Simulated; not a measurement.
DFT, PBE, plane waves, the program's default PAW files: Rb2FeF4 (from the phase in space group 139, mp-1206640) (F4FeRb2), 7 atoms, spin-polarised from a ferromagnetic start (4 μB on Fe). Basis and mesh were picked for this test and aren't claimed converged.

```yaml
cell: 7.36, 7.36, 7.36 Å; 146.6, 146.6, 47.9°
task: single point
k mesh: 6×6×6
hamiltonian.xc: pbe
kind_of_files: paw
scf.occupations.method: fermi_dirac
scf.occupations.width: 0.05 eV
output.forces: true
magnetization.spin_polarized: true
binding of workers (--pin): off
k-point pools (--kpoint-pools): 1
memory maximum (--max-ram): 8GiB
accuracy: medium (default)
basis.precision: auto (default)
basis.xc_grid: 2 (default)
scf.eigensolver.kind: auto (default)
scf.convergence.dr2_threshold: 1e-07 (default)
scf.lower_state_search: light (default)
k-points after symmetry (for each spin): 30
bands_at_the_start: 40
electrons: 62
plane waves at Γ: 2347
cutoff (eV): 420
FFT grid: 30×30×50
symmetry_operations: 16
```

Settings of this run: scf.mixing.algorithm = broyden, scf.mixing.preconditioner = auto, scf.mixing.beta = 0.1, scf.algorithm = auto; 4 threads.

```
iteration  dr2 (eV)     Hψ
---------  --------  -----
1            6.60e1  10552
2            3.03e1   5209
3            8.05e0   5531
4            1.87e0   5384
5            1.41e0   3575
6           3.61e-1   5129
7           1.79e-1   4485
8           1.53e-1   4178
9           5.23e-2   5288
10          2.91e-2   4651
11          2.53e-2   4550
12          7.09e-3   3539
13          2.02e-3   4457
14          1.62e-3   2400
15          5.42e-4   4350
16          4.02e-4   2428
17          3.21e-4   2428
18          1.33e-4   4266
19          7.77e-5   4272
20          5.57e-5   2400
21          2.78e-5   4238
22          2.05e-5   4286
23          1.86e-5   2464
24          7.60e-6   4265
25          5.25e-6   2570
26          3.05e-6   4065
27          1.03e-6   3935
28          3.64e-7   4243
29          2.57e-7   4217
30          1.62e-7   3760
31          1.20e-7   2400
32          5.60e-8   3616
33          2.13e-8   4285
34          7.09e-9   6924
```

It converged after 34 SCF iterations (all cycles of the run, searches included).

Q: Which change of one setting makes this cycle converge in far fewer steps?

A: One answer among several that fit: scf.mixing.beta = 1 (14 SCF iterations (all cycles of the run, searches included)) or scf.mixing.beta = 0.7 (15 SCF iterations (all cycles of the run, searches included)), all else kept. The other changes of this size gave: scf.mixing.beta = not set (21); scf.mixing.beta = 0.3 (21). The first change moves the result by: energy under 0.001 meV/atom, forces (largest component) 0.064 meV/Å, magnetization under 0.001 μB/atom, absolute magnetization under 0.001 μB/atom. Counts are of single runs.

Keys are those of the program.
